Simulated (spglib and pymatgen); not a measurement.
Space group I-42m (No. 121); a = 4.152 Å, b = 4.152 Å, c = 14.649 Å, α = 90.00°, β = 90.00°, γ = 90.00°

```tsv
atom	site	symmetry	x	y	z
Nd	4e	2.mm	0.0000	0.0000	0.3271
S	2a	-42m	0.0000	0.0000	0.0000
O	8i	..m	0.2017	0.2017	0.0591
O	4d	-4..	0.0000	0.5000	0.2500
```

The cell is strained by +3 % along [100]; perpendicular directions and fractional coordinates are kept.

Problem. Which space group has the crystal after this change?

Solution. Orthorhombic, point group 222 (order 4, from 8), Pearson symbol oI18. Geometry alone; nothing is said of energy. Sites in one of the equivalent settings:

Space group I222 (No. 23); a = 4.152 Å, b = 4.276 Å, c = 14.649 Å, α = 90.00°, β = 90.00°, γ = 90.00°

```csv
atom,site,symmetry,x,y,z
Nd,4i,..2,0.0000,0.0000,0.3271
S,2a,222,0.0000,0.0000,0.0000
O,8k,1,0.2983,0.2983,0.4409
O,4j,..2,0.0000,0.5000,0.2500
```

Coordinates from mp-1078455 of the Materials Project (computed, not measured). Analysis: spglib and pymatgen, 0.01 Å.
